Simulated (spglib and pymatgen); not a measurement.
**Sc(BC)$_{2}$: one structure**

```cif
data_C8B8Sc4
_chemical_formula_sum 'Sc4 B8 C8'
_space_group_name_H-M_alt 'Pbam'
_space_group_IT_number 55
_space_group_name_Hall '-P 2 2ab'
_cell_length_a 5.28402
_cell_length_b 10.20319
_cell_length_c 3.45125
_cell_angle_alpha 90.000
_cell_angle_beta 90.000
_cell_angle_gamma 90.000
loop_
_atom_site_label
_atom_site_type_symbol
_atom_site_symmetry_multiplicity
_atom_site_Wyckoff_symbol
_atom_site_fract_x
_atom_site_fract_y
_atom_site_fract_z
_atom_site_occupancy
Sc1 Sc 4 g 0.13720 0.14859 0.00000 1
B1 B 4 h 0.48624 0.18898 0.50000 1
B2 B 4 h 0.35604 0.46451 0.50000 1
C1 C 4 h 0.29631 0.30924 0.50000 1
C2 C 4 h 0.39261 0.04455 0.50000 1
```

Problem. Compute the powder pattern for Fe Kα radiation (λ = 1.93735 Å).

Solution. Simulated powder pattern, Fe Kα, λ = 1.93735 Å (kinematic, ideal powder, no thermal factors, no anomalous dispersion; the 30 strongest lines at most, above 1 %, up to 2θ = 90°):

```tsv
2θ (°)	I/Imax (%)	hkl
21.89	12	(020)
23.83	27	(110)
30.61	71	(120)
39.60	30	(130)
39.62	13	(021)
40.78	48	(111)
44.51	21	(210)
44.64	12	(040)
45.32	100	(121)
52.19	41	(131)
56.25	75	(211)
56.36	39	(041)
60.87	22	(141)
65.71	12	(231)
67.85	9.0	(310)
68.30	29	(002)
69.45	9.6	(060)
71.16	8.0	(320)
73.51	5.9	(160)
73.71	25	(250)
76.54	14	(330)
76.68	10	(122)
77.32	3.0	(311)
78.84	3.6	(061)
81.93	6.7	(132)
82.94	11	(251)
85.24	7.1	(212)
85.33	4.0	(042)
85.68	7.0	(331)
87.16	5.3	(170)
```

Coordinates from mp-27693 of the Materials Project (computed, not measured). Analysis: spglib and pymatgen, 0.01 Å.
